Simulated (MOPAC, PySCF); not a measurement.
System: SiF (charge 0, doublet). SMILES: F[Si]
Geometry from a B3LYP-D3(BJ)/def2-TZVP (unnamed code) optimisation:
```xyz
2

Si     0.0000     0.0000    -0.6335
F      0.0000     0.0000     0.9854
```
Charge 0, spin multiplicity 2.

Unscaled harmonic wavenumbers (cm⁻¹) in rising order, each level at the stationary point that it reaches from this structure (no distance between atoms moves by over 0.3 Å); the order of modes can differ between levels, and a negative number is imaginary. B3LYP-D3(BJ)/def2-TZVP (PySCF, at the structure above): 834.

PM3 (MOPAC): 934. Zero-point energy 1.3 against 1.2 kcal/mol; where all levels lie over 400 cm⁻¹, the wavenumbers are on average 1.121 times those of B3LYP-D3(BJ)/def2-TZVP.

PM6 (MOPAC): 689. Zero-point energy 1.0 against 1.2 kcal/mol; where all levels lie over 400 cm⁻¹, the wavenumbers are on average 0.826 times those of B3LYP-D3(BJ)/def2-TZVP.
